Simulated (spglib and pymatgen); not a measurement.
Space group Imma (No. 74); a = 7.2704 Å, b = 10.4164 Å, c = 7.5078 Å, α = β = γ = 90.00°

```tsv
atom	site	symmetry	x	y	z
Na	4a	2/m..	0.0000	0.0000	0.0000
Na	4d	.2/m.	0.2500	0.2500	0.7500
Mg	4c	.2/m.	0.2500	0.2500	0.2500
Cr	4b	2/m..	0.0000	0.0000	0.5000
F	8h	m..	0.0000	0.0917	0.7294
F	16j	1	0.3036	0.1159	0.0673
F	4e	mm2	0.0000	0.2500	0.1484
```

**Question.** List all atoms of the conventional cell.

**Answer.** 44 atoms, in fractional coordinates:

```csv
atom,x,y,z
Na,0.0000,0.0000,0.0000
Na,0.0000,0.5000,0.0000
Na,0.5000,0.0000,0.5000
Na,0.5000,0.5000,0.5000
Na,0.2500,0.2500,0.7500
Na,0.2500,0.7500,0.2500
Na,0.7500,0.2500,0.7500
Na,0.7500,0.7500,0.2500
Mg,0.2500,0.2500,0.2500
Mg,0.2500,0.7500,0.7500
Mg,0.7500,0.2500,0.2500
Mg,0.7500,0.7500,0.7500
Cr,0.0000,0.0000,0.5000
Cr,0.0000,0.5000,0.5000
Cr,0.5000,0.0000,0.0000
Cr,0.5000,0.5000,0.0000
F,0.0000,0.0917,0.7294
F,0.0000,0.4083,0.7294
F,0.0000,0.5917,0.2706
F,0.0000,0.9083,0.2706
F,0.5000,0.0917,0.7706
F,0.5000,0.4083,0.7706
F,0.5000,0.5917,0.2294
F,0.5000,0.9083,0.2294
F,0.1964,0.1159,0.4327
F,0.1964,0.3841,0.4327
F,0.1964,0.6159,0.5673
F,0.1964,0.8841,0.5673
F,0.3036,0.1159,0.0673
F,0.3036,0.3841,0.0673
F,0.3036,0.6159,0.9327
F,0.3036,0.8841,0.9327
F,0.6964,0.1159,0.0673
F,0.6964,0.3841,0.0673
F,0.6964,0.6159,0.9327
F,0.6964,0.8841,0.9327
F,0.8036,0.1159,0.4327
F,0.8036,0.3841,0.4327
F,0.8036,0.6159,0.5673
F,0.8036,0.8841,0.5673
F,0.0000,0.2500,0.1484
F,0.0000,0.7500,0.8516
F,0.5000,0.2500,0.3516
F,0.5000,0.7500,0.6484
```

The structure is the DFT-relaxed one (GGA, GGA+U or r2SCAN) of Materials Project entry mp-1210432. Analysis: spglib and pymatgen, 0.01 Å.
